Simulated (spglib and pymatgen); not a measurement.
This cell was written in a non-standard basis with a shifted origin.

```yaml
crystal:
  lattice:
    - [2.77144, 0.00000, -5.42044]
    - [6.09738, 1.73692, 0.00000]
    - [0.00000, -3.47385, 0.00000]
  atoms:
    - { symbol: Co, position: [0.51246, 0.09879, 0.35370] }
    - { symbol: Fe, position: [0.20633, 0.61645, 0.61253] }
    - { symbol: Fe, position: [0.81859, 0.58113, 0.09487] }
    - { symbol: Se, position: [0.49131, 0.82749, 0.71805] }
    - { symbol: Se, position: [0.53361, 0.37009, 0.98935] }
    - { symbol: Se, position: [0.06794, 0.31265, 0.46063] }
    - { symbol: Se, position: [0.95698, 0.88493, 0.24677] }
```

What is the symmetry of this crystal? Give space group, standard cell and sites.

Monoclinic, point group 2/m, Pearson symbol mS14; the primitive cell holds 7 atoms. Sites, in one of the equivalent choices of origin:

Space group C2/m (No. 12); a = 12.195 Å, b = 3.474 Å, c = 6.088 Å, α = γ = 90.00°, β = 117.08°

```tsv
atom	site	symmetry	x	y	z
Fe	4i	m	0.2588	0.0000	0.3061
Co	2a	2/m	0.0000	0.0000	0.0000
Se	4i	m	0.3643	0.0000	0.0212
Se	4i	m	0.1069	0.0000	0.4445
```

Coordinates from mp-1078104 of the Materials Project (computed, not measured). Analysis: spglib and pymatgen, 0.01 Å.
